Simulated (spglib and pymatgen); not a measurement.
## Rb₂MnF₅: one structure

Rb$_{2}$MnF$_{5}$: tetragonal, a = 5.9855 Å, b = 5.9855 Å, c = 4.1637 Å, α = 90.00°, β = 90.00°, γ = 90.00°.

Task: Give the spacings of the planes (2 1 -1) and (233) and the angle between them.

Result: d(2 1 -1) = 2.252 Å, d(233) = 1.065 Å, angle between normals 86.9°; both lie in the zone [3 -4 2].

Task: Compute d for (212) and (203) and their interplanar angle.

Result: d(212) = 1.643 Å, d(203) = 1.259 Å, angle between normals 18.7°; both lie in the zone [3 -2 -2].

Task: Give the spacings of the planes (3 3 -2) and (2 -1 1) and the angle between them.

Result: d(3 3 -2) = 1.168 Å, d(2 -1 1) = 2.252 Å, angle between normals 94.8°; both lie in the zone [1 -7 -9].

Coordinates from mp-555014 of the Materials Project (computed, not measured). By spglib and pymatgen, symprec 0.01 Å.
